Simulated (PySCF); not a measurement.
Gas-phase reaction: 2 InCl2 + F2 = 2 InF + 2 Cl2

Energies from PySCF, thermal terms from the rigid-rotor harmonic-oscillator model, ideal gas at 1 bar. † marks an energy on the PBE0/def2-TZVP geometry and frequencies. MP2 and CCSD(T) freeze the core. Open shells (unrestricted): InCl2 (multiplicity 2); the rest are closed-shell singlets. B3LYP is the form with VWN-RPA correlation. In: scalar-relativistic def2 core potential, no spin-orbit coupling. InCl2: computed as isolated molecules; such fragments, hydroxides, amides, oligomers or adducts are transient or little studied in the gas. MP2 isn't extrapolated to the basis-set limit. CCSD(T) isn't extrapolated to the basis-set limit.

```csv
level,"ΔH°(298 K), kJ"
B3LYP/def2-TZVP†,-179
CCSD(T)/def2-SVP†,-80
CCSD(T)/def2-TZVPP†,(withheld)
MP2/def2-TZVPP†,-164
LDA/def2-TZVP†,(withheld)
```

Problem. What belongs in the gaps?

Solution. 
- CCSD(T)/def2-TZVPP†, ΔH°(298 K), kJ: -142
- LDA/def2-TZVP†, ΔH°(298 K), kJ: -157
